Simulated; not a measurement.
Worked example: self-consistent single point of GaN (P6_3mc, 8 atoms in the cell) in the unnamed code.

Computed with PBE (plane waves, PAW; the unnamed code).

```
GaN
1.0
    3.12216     0.00000     0.00000
   -1.56108     2.70387     0.00000
    0.00000     0.00000    10.22117
Ga N
4 4
Direct
  0.00000   0.00000   0.00000
  0.00000   0.00000   0.50000
  0.66667   0.33333   0.75018
  0.33333   0.66667   0.25018
  0.00000   0.00000   0.81216
  0.00000   0.00000   0.31216
  0.66667   0.33333   0.56329
  0.33333   0.66667   0.06329
```

Reference input (self-consistent single point, DFT, PBE, plane waves, default PAW files): basis.ecutwfc = 30.9 Ry; kpoints.mp_grid.grid = 6 6 2; hamiltonian.xc = pbe; hamiltonian.pseudopotentials = {kind: paw} (the program's default PAW files); scf.occupations.method = methfessel_paxton; scf.occupations.width = 0.0037 Ry. This run's input differs from it in these lines:

Input for the unnamed code:
```diff
@@ -16,3 +16,3 @@
 basis:
-  ecutwfc: 30.9 Ry
+  ecutwfc: 15.4 Ry
 kpoints:
```

Output, abridged:

```
SCF iter   1: F=—  HF=-16641.263927 eV  |F-HF|=—  |Δ(HF+E_count)|=         —  Δρ=8.22e-2  dr2=2.58e0  ethr=1.77e-3  ⟨swp⟩=5.9  Hψ=2136  notcnv=0
all-band conjugate gradients solve this SCF's bands
preconditioner: auto → Resta (q_TF=auto, 2.647 Å⁻¹)
SCF iter   2: F=—  HF=-16635.244903 eV  |F-HF|=—  |Δ(HF+E_count)|=    6.02e0  S|Δr|=    0.00e0  Δρ=2.89e-2  dr2=3.23e-1  ethr=1.77e-3  ⟨swp⟩=2.1  Hψ=1304  notcnv=0  defer=43
   [... lines left out ...]
SCF iter   7: F=—  HF=-16635.076137 eV  |F-HF|=—  |Δ(HF+E_count)|=   3.56e-4  S|Δr|=    0.00e0  Δρ=6.02e-5  dr2=2.31e-6  ethr=5.60e-8  ⟨swp⟩=2.0  Hψ=1089  notcnv=0  defer=43
SCF iter   8: F=—  HF=-16635.076137 eV  |F-HF|=—  |Δ(HF+E_count)|=   2.15e-7  S|Δr|=    0.00e0  Δρ=2.03e-5  dr2=3.50e-7  ethr=3.20e-9  ⟨swp⟩=2.4  Hψ=1066  notcnv=0  defer=43
SCF iter   9: F=-16635.076137 eV  HF=-16635.076137 eV  |F-HF|=1.01e-8  |Δ(HF+E_count)|=   4.78e-9  S|Δr|=    0.00e0  Δρ=6.25e-6  dr2=3.45e-8  ethr=1.39e-10  ⟨swp⟩=9.8  Hψ=2330  notcnv=0
SCF 1 converged in 9 iterations: F = -16635.076137 eV  dr2 = 3.45e-8
Stability not checked (fill_not_monotonic)
Free energy (F): -16635.076137 eV
Internal energy: -16635.076137 eV  (E = F + TS)
E sigma→0 (E₀):  -16635.076137 eV
Fermi energy:    11.332346 eV
--- Forces (eV/Å), atoms counted from 1 ---
  atom   1  Ga     0.00000000     0.00000000     0.11042781
  atom   2  Ga    -0.00000000    -0.00000000     0.11042781
  atom   3  Ga     0.00000000     0.00000000    -0.01681655
  atom   4  Ga    -0.00000000    -0.00000000    -0.01681655
  atom   5  N     -0.00000000    -0.00000000     0.12552463
   [... lines left out ...]
  atom   8  N     -0.00000000    -0.00000000    -0.21930245
--- Stress (GPa, compression-positive) ---
       31.580294       0.000000      -0.000000
        0.000000      31.580294      -0.000000
       -0.000000      -0.000000      35.720299
  P = ⅓ Tr σ = 32.9603 GPa (329.603 kbar)
  The stress holds the Pulay correction. Without it, at fixed plane waves, as pw.x and ABINIT print it: P = -253.5700 GPa
```

The run converged in 9 iterations. Against the reference run the free energy rises by 4.52 eV/atom, the pressure goes from 17.98 to 32.96 GPa, the largest force goes from 0.196 to 0.219 eV/Å and the gap on the mesh goes from 2.167 to 1.772 eV.

The starting cell was generated: these elements placed on a structure prototype, without a prior relaxation; it need not be a known phase or ordering of this composition. Its lattice was rescaled by a random factor within 2.5 % of one. The unnamed code's pressure includes its estimate of the finite-basis (Pulay) stress. Without the estimate this run gives -253.57 GPa. The cutoff lies below the one recommended for these files.
